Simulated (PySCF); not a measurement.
Gas-phase reaction: 2 AlH2Cl + 2 O = Al2O2 + Cl2 + 4 H

Method: PySCF energies plus ideal-gas RRHO corrections (1 bar). † marks an energy on the PBE0/def2-TZVP geometry and frequencies. MP2 and CCSD(T) freeze the core. Open shells (unrestricted): O (multiplicity 3), H (multiplicity 2); the rest are closed-shell singlets. Spin-orbit splitting is ignored; it lowers the true energy and changes the entropy of O. AlH2Cl: computed as isolated molecules; such fragments, hydroxides, amides, oligomers or adducts are transient or little studied in the gas. MP2 isn't extrapolated to the basis-set limit. CCSD(T) isn't extrapolated to the basis-set limit. Strong static correlation: Al2O2. Warning, large T1 diagnostic: Al2O2 (CCSD(T)/def2-SVP†).

```json
[
 {"level": "CCSD(T)/def2-SVP†", "ΔH°(298 K), kJ": "?"},
 {"level": "HF/def2-TZVP†", "ΔH°(298 K), kJ": "680"},
 {"level": "MP2/def2-SVP†", "ΔH°(298 K), kJ": "248"},
 {"level": "MP2/def2-TZVPP†", "ΔH°(298 K), kJ": "?"},
 {"level": "PBE0/def2-QZVP†", "ΔH°(298 K), kJ": "?"},
 {"level": "LDA/def2-TZVP†", "ΔH°(298 K), kJ": "12"},
 {"level": "ωB97X-V/def2-TZVP†", "ΔH°(298 K), kJ": "334"}
]
```

Some entries are withheld; supply them.


- CCSD(T)/def2-SVP†, ΔH°(298 K), kJ: 345
- MP2/def2-TZVPP†, ΔH°(298 K), kJ: 156
- PBE0/def2-QZVP†, ΔH°(298 K), kJ: 250
